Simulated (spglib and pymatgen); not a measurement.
# YbMnGe: a form to analyse

This cell was written in a non-standard basis with a shifted origin.

```cif
data_Ge4Mn4Yb4
_chemical_formula_sum 'Ge4 Mn4 Yb4'
_space_group_name_H-M_alt 'P 1'
_space_group_IT_number 1
_cell_length_a 11.30316
_cell_length_b 7.19544
_cell_length_c 10.47913
_cell_angle_alpha 133.365
_cell_angle_beta 86.969
_cell_angle_gamma 50.462
loop_
_space_group_symop_operation_xyz
  'x, y, z'
loop_
_atom_site_label
_atom_site_type_symbol
_atom_site_fract_x
_atom_site_fract_y
_atom_site_fract_z
_atom_site_occupancy
Ge1 Ge 0.78538 0.02732 0.70137 1
Ge2 Ge 0.28538 0.45378 0.70137 1
Ge3 Ge 0.28538 0.22990 0.97749 1
Ge4 Ge 0.78538 0.80344 0.97749 1
Mn1 Mn 0.28538 0.05611 0.64648 1
Mn2 Mn 0.28538 0.94201 0.03238 1
Mn3 Mn 0.78538 0.20111 0.03238 1
Mn4 Mn 0.78538 0.31521 0.64648 1
Yb1 Yb 0.28538 0.43478 0.40598 1
Yb2 Yb 0.78538 0.82244 0.27288 1
Yb3 Yb 0.78538 0.45554 0.40598 1
Yb4 Yb 0.28538 0.80168 0.27288 1
```

Q: Find the space group, the conventional cell and the occupied Wyckoff positions.

A: Orthorhombic, point group mmm, Pearson symbol oP12; the primitive cell holds 12 atoms. Sites, in one of the equivalent choices of origin:

Space group Pnma (No. 62); a = 7.1954 Å, b = 4.2366 Å, c = 7.6183 Å, α = 90.00°, β = 90.00°, γ = 90.00°

```csv
atom,site,symmetry,x,y,z
Yb,4c,.m.,0.0104,0.2500,0.6835
Mn,4c,.m.,0.1296,0.2500,0.0571
Ge,4c,.m.,0.2868,0.2500,0.3881
```

Structure: Materials Project mp-19878, relaxed with DFT. (spglib and pymatgen; tolerance 0.01 Å.)
